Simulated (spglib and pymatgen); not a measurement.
# K₂CuF₄ structure problem

The cell below is in an arbitrary setting: basis, origin, orientation and order of atoms are not standard.

```yaml
crystal:
  lattice:
    - [-0.62958, 10.20281, 7.52917]
    - [-2.87546, -1.87174, -8.40788]
    - [-2.58358, -5.30401, -3.73239]
  atoms:
    - { symbol: Cu, position: [0.91410, 0.58540, 0.06803] }
    - { symbol: Cu, position: [0.41410, 0.08540, 0.56803] }
    - { symbol: F, position: [0.76072, 0.58540, 0.06803] }
    - { symbol: F, position: [0.26072, 0.08540, 0.56803] }
    - { symbol: F, position: [0.64597, 0.31724, 0.79993] }
    - { symbol: F, position: [0.06748, 0.58540, 0.06803] }
    - { symbol: F, position: [0.18223, 0.85356, 0.33613] }
    - { symbol: F, position: [0.14597, 0.35356, 0.76361] }
    - { symbol: F, position: [0.68223, 0.81724, 0.37245] }
    - { symbol: F, position: [0.56748, 0.08540, 0.56803] }
    - { symbol: K, position: [0.55604, 0.58540, 0.06803] }
    - { symbol: K, position: [0.77216, 0.08540, 0.56803] }
    - { symbol: K, position: [0.27216, 0.58540, 0.06803] }
    - { symbol: K, position: [0.05604, 0.08540, 0.56803] }
```

Q: Find the space group, the conventional cell and the occupied Wyckoff positions.

A: Orthorhombic, point group mmm, Pearson symbol oS28; the primitive cell holds 14 atoms. Sites, in one of the equivalent choices of origin:

Space group Cmce (No. 64); a = 12.696 Å, b = 5.811 Å, c = 5.807 Å, α = 90.00°, β = 90.00°, γ = 90.00°

```
atom  site  symmetry       x       y       z
----  ----  --------  ------  ------  ------
K       8d       2..  0.3581  0.0000  0.0000
Cu      4a     2/m..  0.0000  0.0000  0.0000
F       8f       m..  0.0000  0.2319  0.2318
F       8d       2..  0.1534  0.0000  0.0000
```

Structure: Materials Project mp-8388, relaxed with DFT. (spglib and pymatgen; tolerance 0.01 Å.)
